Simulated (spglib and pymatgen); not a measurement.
```cif
data_As2Ba2Cd2F2
_chemical_formula_sum 'Ba2 Cd2 As2 F2'
_space_group_name_H-M_alt 'P4/nmm :1'
_space_group_IT_number 129
_space_group_name_Hall 'P 4ab 2ab -1ab'
_cell_length_a 4.48316
_cell_length_b 4.48316
_cell_length_c 9.65335
_cell_angle_alpha 90.000
_cell_angle_beta 90.000
_cell_angle_gamma 90.000
loop_
_space_group_symop_operation_xyz
  'x, y, z'
  '-y+1/2, x+1/2, z'
  '-x, -y, z'
  'y+1/2, -x+1/2, z'
  'x+1/2, -y+1/2, -z'
  '-y, -x, -z'
  '-x+1/2, y+1/2, -z'
  'y, x, -z'
  '-x+1/2, -y+1/2, -z'
  'y, -x, -z'
  'x+1/2, y+1/2, -z'
  '-y, x, -z'
  '-x, y, z'
  'y+1/2, x+1/2, z'
  'x, -y, z'
  '-y+1/2, -x+1/2, z'
loop_
_atom_site_label
_atom_site_type_symbol
_atom_site_symmetry_multiplicity
_atom_site_Wyckoff_symbol
_atom_site_fract_x
_atom_site_fract_y
_atom_site_fract_z
_atom_site_occupancy
Ba1 Ba 2 c 0.50000 0.00000 0.15492 1
Cd1 Cd 2 b 0.50000 0.50000 0.50000 1
As1 As 2 c 0.00000 0.50000 0.32194 1
F1 F 2 a 0.00000 0.00000 0.00000 1
```

Task: Which lines does a powder of this crystal give with Fe Kα radiation (λ = 1.93735 Å)?

Result: Simulated powder pattern, Fe Kα, λ = 1.93735 Å (kinematic, ideal powder, no thermal factors, no anomalous dispersion; the 30 strongest lines at most, above 1 %, up to 2θ = 90°):

```tsv
2θ (°)	d (Å)	I/Imax (%)	hkl
11.52	9.653	26	(001)
23.15	4.827	3.1	(002)
27.56	4.066	7.6	(101)
34.30	3.285	100	(102)
35.04	3.218	15	(003)
35.58	3.170	7.3	(110)
37.52	3.012	43	(111)
42.89	2.650	87	(112)
43.50	2.614	3.2	(103)
50.80	2.258	1.8	(113)
51.21	2.242	58	(200)
52.67	2.183	2.8	(201)
54.24	2.125	23	(104)
59.14	1.963	2.0	(211)
60.23	1.931	2.8	(005)
60.59	1.920	37	(114)
63.09	1.852	36	(212)
63.56	1.839	12	(203)
66.22	1.773	3.1	(105)
69.40	1.702	1.7	(213)
71.95	1.649	1.2	(115)
74.04	1.609	8.8	(006)
75.34	1.585	19	(220)
77.82	1.542	17	(214)
82.93	1.463	4.9	(205)
85.46	1.428	8.4	(302)
85.88	1.422	5.5	(223)
86.20	1.418	1.6	(310)
87.36	1.403	8.9	(311)
88.30	1.391	3.1	(215)
```

Structure: Materials Project mp-1095151, relaxed with DFT. (spglib and pymatgen; tolerance 0.01 Å.)
